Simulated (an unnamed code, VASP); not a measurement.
# SrYMg2 in two plane-wave programs, part 2 of 2

Wanted: the spread between two codes on one cell, functional and k mesh. The cell is invented: As first built, before any earlier steps moved the atoms (in the runner's words): it takes the YMg3 structure with some of its atoms replaced by other elements, volume scaled by an estimate. It may not be a known or stable phase. The cell is taken from a series of VASP runs on this material, whose earlier steps may have relaxed, scaled or displaced it; both programs get it as it stands.

VASP 6.6.1 and the unnamed code.

So far: Set-up; VASP: relaxation of cell and atoms, r2SCAN.

**3. The unnamed code: relaxation of cell and atoms, r2SCAN**

Level of this step: the unnamed code beside VASP: Kohn-Sham DFT, plane waves, r2SCAN (unnamed code).

The unnamed code runs on its default PAW (the set named soft_2) files.

The same cell, functional, mesh and smearing now go to the unnamed code, which takes its cutoff from its data sets.

input.yaml reads:

```yaml
crystal:
  lattice:
    - [-1.7958890868, 5.5845217546, 3.3051253446]
    - [1.7958890868, -5.5845217546, 3.3051253446]
    - [1.7958890868, 5.5845217546, -3.3051253446]
  atoms:
    - { symbol: "Y", position: [0.6730129584, 0.6730129584, 0.0] }
    - { symbol: Sr, position: [0.1692351257, 0.6692351257, 0.5] }
    - { symbol: Mg, position: [0.7373662748, 0.995542458, 0.7418238169] }
    - { symbol: Mg, position: [0.2537186411, 0.995542458, 0.2581761831] }
hamiltonian:
  xc: r2scan
  pseudopotentials: { kind: paw }
kpoints:
  mp_grid: { grid: [7, 7, 7] }
scf:
  occupations: { method: fermi_dirac, width: 0.05 }
relax:
  f_tol: 0.01
  max_steps: 60
  cell: { stress_tol: 0.05 }
output:
  forces: true
  stress: true
```

Run with:

```bash
> dft run input.yaml --threads 4 --pin off --max-ram 9216MiB --backend cpu --events-out ev --progress --plain --runs-dir out
```

Numbers of over 12 decimals in the logs are rounded to 6 here.

Output:

```text
Engine: dft, x86_64-unknown-linux-gnu
Pseudopotentials: kind: paw
Pseudopotential: Y, paw, valence charge 11, recommended cutoff 500 eV (meta_gga), Y.paw
Pseudopotential: Sr, paw, valence charge 10, recommended cutoff 500 eV (meta_gga), Sr.paw
Pseudopotential: Mg, paw, valence charge 10, recommended cutoff 500 eV (meta_gga), Mg.paw
Functional definition: r2SCAN
  parameter k0 = 0.174
  parameter k1 = 0.065
  parameter a1 = 4.9479
  exchange = r2scan_x(k0 = k0, k1 = k1, a1 = a1)
  correlation = r2scan_c
Crystal: 4 atoms, lattice volume = 132.591 Å³
Basis set: ecut = 500 eV, 3367 PW (Γ), exchange–correlation on 200×200×200 points (64 copies of the dense FFT grid, shifted against one another)
Bands: 25, of which v1, the nominal top of the filled ones, is band 21 counted from 1 (20 counted from 0)
Symmetry: 4 space group operations
Space group: Imm2 (ITA 44), of the structure as read, at distance tolerance 5.1e-5 Å
k-points: 64 of 343 (time reversal used)
Non-local potential: Y, projectors of the file, l = 0: 3, l = 1: 2, l = 2: 2, l = 3: 1
Non-local potential: Sr, projectors of the file, l = 0: 3, l = 1: 2, l = 2: 2
Non-local potential: Mg, projectors of the file, l = 0: 3, l = 1: 2, l = 2: 1
PAW form: soft (Blöchl's): semilocal exchange-correlation on the pseudo side does not see the compensation charge
PAW frozen core: Y, regenerated for the run's functional (the file was generated under x = pbe(κ = 0.804, μ = 0.219515), c = pbe(β = 0.066725))
PAW frozen core: Sr, regenerated for the run's functional (the file was generated under x = pbe(κ = 0.804, μ = 0.219515), c = pbe(β = 0.066725))
PAW frozen core: Mg, regenerated for the run's functional (the file was generated under x = pbe(κ = 0.804, μ = 0.219515), c = pbe(β = 0.066725))
PAW one-centre angular grid: Y, 590 points (default); XC on 160 Gauss nodes
PAW one-centre angular grid: Sr, 302 points (default); XC on 160 Gauss nodes
PAW one-centre angular grid: Mg, 302 points (default); XC on 224 Gauss nodes
Initial density: superposition of atomic densities (neutral atoms: chi_scale 0, normalization atom), corrected by the library's trained network
Initial wavefunctions: pseudopotential atomic-orbital guess
Functional: x = r2scan, c = r2scan; τ floored in thin density (d = 2e-4 eV/Å³)
SCF iter   1: F=—  HF=-11266.724538 eV  |F-HF|=—  |Δ(HF+E_count)|=         —  Δρ=5.87e-3  dr2=5.35e-2  dr2_τ=6.34e-3  ethr=1.77e-3  ⟨swp⟩=6.9  Hψ=7923  notcnv=0
preconditioner: auto → Kerker (q_TF=auto, 2.244 Å⁻¹)  [metal: Δε(μ)=0.019 eV  Ē_g=2.957 eV  σ=0.050 eV  W_gap=0.09  n_scr=24 (ndim 8)  ℏωp=9.7 eV  f_vac=0.000  D(μ)=5.25/eV (n_scr^D=46)]
SCF iter   2: F=—  HF=-11266.793952 eV  |F-HF|=—  |Δ(HF+E_count)|=   6.94e-2  Δρ=3.38e-3  dr2=2.32e-2  dr2_τ=4.41e-4  ethr=1.30e-4  ⟨swp⟩=2.4  Hψ=3325  notcnv=0
SCF iter   3: F=—  HF=-11266.795534 eV  |F-HF|=—  |Δ(HF+E_count)|=   1.58e-3  Δρ=9.87e-4  dr2=2.84e-3  dr2_τ=7.07e-5  ethr=5.66e-5  ⟨swp⟩=2.1  Hψ=2180  notcnv=0
SCF iter   4: F=—  HF=-11266.796080 eV  |F-HF|=—  |Δ(HF+E_count)|=   5.46e-4  Δρ=3.76e-4  dr2=3.73e-4  dr2_τ=2.54e-5  ethr=6.94e-6  ⟨swp⟩=2.0  Hψ=1909  notcnv=0
SCF iter   5: F=—  HF=-11266.796201 eV  |F-HF|=—  |Δ(HF+E_count)|=   1.20e-4  Δρ=1.28e-4  dr2=4.24e-5  dr2_τ=6.32e-7  ethr=9.10e-7  ⟨swp⟩=2.0  Hψ=2039  notcnv=0
SCF iter   6: F=—  HF=-11266.796113 eV  |F-HF|=—  |Δ(HF+E_count)|=   8.71e-5  Δρ=4.05e-5  dr2=4.33e-6  dr2_τ=9.47e-8  ethr=1.03e-7  ⟨swp⟩=2.1  Hψ=2344  notcnv=0
SCF iter   7: F=—  HF=-11266.796115 eV  |F-HF|=—  |Δ(HF+E_count)|=   2.00e-6  Δρ=1.22e-5  dr2=3.57e-7  dr2_τ=1.82e-8  ethr=1.06e-8  ⟨swp⟩=2.0  Hψ=2384  notcnv=0
SCF iter   8: F=-11266.796116 eV  HF=-11266.796116 eV  |F-HF|=3.61e-9  |Δ(HF+E_count)|=   5.02e-8  Δρ=2.76e-6  dr2=1.87e-8  dr2_τ=2.03e-9  ethr=2.44e-10  ⟨swp⟩=5.2  Hψ=6538  notcnv=0
SCF 1 converged in 8 iterations: F = -11266.796116 eV  dr2 = 1.87e-8
  greatest PAW one-centre occupation: 1.000 electrons in one spin orbital (limit 2), on the Mg atom at site 3 (counted from 0), in its partial waves of l = 0
relax step   1: F+E_penalty+E_count = -11266.79611552 eV  Δ(F+E_penalty+E_count) = +0.000e0 eV  max|allowed force component| = 6.973e-2 eV/Å  Δτ_max = 0.0000 Å  P = +0.190 GPa  Ω = 132.591 Å³  (8 SCF iters, dr2 threshold 1.00e-7 eV, accepted)
[... from here on, the SCF cycles and remarks between the steps are left out ...]
relax step   2: F+E_penalty+E_count = -11266.80958014 eV  Δ(F+E_penalty+E_count) = -1.346e-2 eV  max|allowed force component| = 3.965e-2 eV/Å  Δτ_max = 0.0333 Å  P = +0.003 GPa  Ω = 133.225 Å³  energy of the carried Pulay correction = -7.633e-5 eV  (7 SCF iters, dr2 threshold 4.00e-7 eV, accepted)
relax step   3: F+E_penalty+E_count = -11266.82243123 eV  Δ(F+E_penalty+E_count) = -1.285e-2 eV  max|allowed force component| = 7.950e-2 eV/Å  Δτ_max = 0.1032 Å  P = -0.406 GPa  Ω = 133.661 Å³  energy of the carried Pulay correction = -1.285e-4 eV  (7 SCF iters, dr2 threshold 4.00e-7 eV, accepted)
relax step   4: F+E_penalty+E_count = -11266.83459918 eV  Δ(F+E_penalty+E_count) = -1.217e-2 eV  max|allowed force component| = 2.811e-2 eV/Å  Δτ_max = 0.0552 Å  P = -0.128 GPa  Ω = 133.169 Å³  energy of the carried Pulay correction = -6.956e-5 eV  (7 SCF iters, dr2 threshold 4.00e-7 eV, accepted)
relax step   5: F+E_penalty+E_count = -11266.83965868 eV  Δ(F+E_penalty+E_count) = -5.060e-3 eV  max|allowed force component| = 6.297e-2 eV/Å  Δτ_max = 0.0252 Å  P = +0.176 GPa  Ω = 131.747 Å³  energy of the carried Pulay correction = +1.021e-4 eV  (8 SCF iters, dr2 threshold 4.00e-7 eV, accepted)
relax step   6: F+E_penalty+E_count = -11266.84123878 eV  Δ(F+E_penalty+E_count) = -1.580e-3 eV  max|allowed force component| = 1.502e-2 eV/Å  Δτ_max = 0.0093 Å  P = -0.001 GPa  Ω = 132.551 Å³  energy of the carried Pulay correction = +4.793e-6 eV  (6 SCF iters, dr2 threshold 3.99e-7 eV, accepted)
relax step   7: F+E_penalty+E_count = -11266.84154841 eV  Δ(F+E_penalty+E_count) = -3.096e-4 eV  max|allowed force component| = 3.372e-3 eV/Å  Δτ_max = 0.0051 Å  P = -0.008 GPa  Ω = 132.653 Å³  energy of the carried Pulay correction = -7.542e-6 eV  (6 SCF iters, dr2 threshold 3.47e-8 eV, accepted)
relax step   8: F+E_penalty+E_count = -11266.84153916 eV  Δ(F+E_penalty+E_count) = +9.248e-6 eV  max|allowed force component| = 3.459e-3 eV/Å  Δτ_max = 0.0000 Å  P = -0.009 GPa  Ω = 132.653 Å³  stress off target by 1.54e-2 GPa  SCF on the basis re-selected at this cell (its energy is not comparable with the rows above)  (6 SCF iters)
basis re-selected at this cell: Δ(F+E_penalty+E_count) = +9.248e-6 eV, ΔP = -0.001 GPa vs the last step (what re-selecting the basis moved, of the pressure what is left beyond the Pulay correction that the steps carried, after the strain that the cell walked since its last selection, with what the two solves' SCF thresholds leave and, on support functions, any second-order correction that the steps lacked; it is no m [...]
SCF converged after 6 iterations
Free energy (F): -11266.841539 eV
Harris-Foulkes:  -11266.841539 eV  (|F-HF|=1.09e-11)
Internal energy: -11266.806939 eV  (E = F + TS)
E sigma→0 (E₀):  -11266.824239 eV
Entropy (-TS):   -0.034600 eV (-8.650 meV/atom)
Fermi energy:    6.286693 eV
--- Per-component energies (eV) ---
  E_band       = -1024.727385
  E_kinetic    = 694.506272
  E_local      = -4778.922822  (includes V_loc(G=0)·N_el)
  E_nonlocal   = 443.911500
  E_hartree    = 1619.846825
  E_xc         = -380.621647
  E_vxc        = -471.227762  (∫ρ·V_xc dr)
  E_paw        = -6150.429692  (= ΣΔE_a)
  E_vpaw       = -179.131358  (= ΣTr[D̂ρ^β])
  E_aug_tail   = -0.000000  (compensation charges beyond the density's cutoff)
  E_vtau       = 26.443111  (kinetic-family band-sum trace: ∫τ·v_τ [+ j·A + Jᵃ·Aᵃ] dr)
  E_ewald      = -2714.744968
  E_core_change = -0.352406  (= ΣΔE_core)
  E_smearing   = -0.034600  (= −TS)
  E_closure    = -0.000000  (closes the sum)
  Σ components = -11266.841539   (vs F -11266.841539, Δ=0.00e0)
--- Forces (eV/Å), atoms counted from 1 ---
  atom   1  Y     -0.00000000    -0.00000000    -0.00224021
  atom   2  Sr    -0.00000000    -0.00000000     0.00281443
  atom   3  Mg    -0.00000000     0.00345909    -0.00028664
  atom   4  Mg     0.00000000    -0.00345909    -0.00028664
  max |Σ_I F_I| component: 9.52e-7 eV/Å
--- Stress (GPa, compression-positive) ---
       -0.005943       0.000000       0.000000
        0.000000      -0.005848      -0.000000
        0.000000      -0.000000      -0.015373
  P = ⅓ Tr σ = -0.0091 GPa (-0.091 kbar)
--- Relaxed structure (7 steps of the walk, 7 accepted, 1 SCFs on fresh bases) ---
  F+E_penalty+E_count = -11266.84153916 eV   max|allowed force component| = 3.459e-3 eV/Å   (the final SCF, on the basis selected at the relaxed cell)
  cell:  # Å, volume = 132.6534 Å³
    - [-1.716720, 5.507188, 3.507752]
    - [1.716720, -5.507188, 3.507752]
    - [1.716720, 5.507188, -3.507752]
  atoms:
    - { symbol: Y, position: [0.685347, 0.685347, -2.6381286407448193e-18] }
    - { symbol: Sr, position: [0.184174, 0.684174, 0.5] }
    - { symbol: Mg, position: [0.725899, 0.981906, 0.743993] }
    - { symbol: Mg, position: [0.237912, 0.981906, 0.256007] }
```

Wall time 80 s (4 threads of Intel Xeon Platinum 8259CL at 2.50GHz (Skylake/Cascade Lake), shared host); peak memory 1.1 GiB.

**4. Differences**

Known differences besides the potentials themselves: VASP keeps PBE cores, the unnamed code makes them for the functional; both relaxations stop at a tolerance, which leaves soft axes loose, and VASP keeps its plane-wave basis; the data sets hold 41 valence electrons in the unnamed code (default PAW (the set named soft_2) files) and 25 in VASP; the cutoff is 500 eV in the unnamed code and 520 eV in VASP; the unnamed code adds a Pulay correction to the stress that steers its cell, VASP none. Total energies have different zeros and are not compared.

The two programs side by side:

| quantity | unnamed code | VASP | difference |
| --- | --- | --- | --- |
| volume (Å³) | 132.65 | 132.45 | +0.15 % |
| edge a after relaxation, in the typed setting (Å) | 6.751 | 6.742 | +0.14 % |

The walks stopped with -0.01 GPa left in the unnamed code and 0.01 GPa in VASP; each walk ends within a tolerance, so the volume difference is uncertain by about these residues over the bulk modulus, most in soft cells.

**5. Summary of results**

```
difference in volume (relaxation of cell and atoms, r2SCAN) : 0.15 %
```

**Reading.** The difference in volume is 0.15 % (relaxation of cell and atoms, r2SCAN), within the 1.2 % picked in this series as the mark of a large difference, as far as the stopping tolerances let one tell. Such differences can come from data sets, numerical settings and the points named under the comparisons, not from the functional's error against experiment.

[Lines on the potential files, build, host, timing and source positions are cut from VASP's logs without a mark.]

[Logs are printed without paths, hosts, clocks, repeated set-up lines and the standing remarks that a program may print on its own settings, such as how far it seeks lower states.]

[Hosts, paths, dates, database ids (printed as entryN), source tags and the programs' standing remarks are cut or masked in the printed files.]
